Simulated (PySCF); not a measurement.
Gas-phase reaction: 4 HF + C₄H₆ (butadiene) → 2 CH₃CHF₂ + H₂

Computed with PySCF (xtb for GFN2) and rigid-rotor harmonic-oscillator thermochemistry at 1 bar. † marks an energy on the PBE0/def2-TZVP geometry and frequencies; other levels use their own. All species are closed-shell singlets. B3LYP is the form with VWN-RPA correlation. The harmonic model lacks anharmonicity and excited electronic states, which grow with temperature; levels with a mode under 35 cm⁻¹ are left out. Internal rotation in C₄H₆ (butadiene), CH₃CHF₂ is treated as a harmonic vibration of one conformer, which makes the entropy rough.

| level | ΔE electronic, kJ | ΔH°(298 K), kJ | ΔS°(298 K), J/K | ΔG°(800 K), kJ |
|---|---|---|---|---|
| B3LYP/def2-TZVP† | -84 | -75 | -278 | 152 |
| GFN2-xTB | -309 | -300 | -274 | -77 |
| HF/def2-TZVP† | -92 | -83 | -278 | 144 |
| PBE0/def2-TZVP | -109 | -101 | -278 | 127 |
| ωB97M-V/def2-TZVP† | -109 | -100 | -278 | 127 |
ΔH° is lowest at GFN2-xTB and highest at B3LYP/def2-TZVP†. No reference value is set beside these.
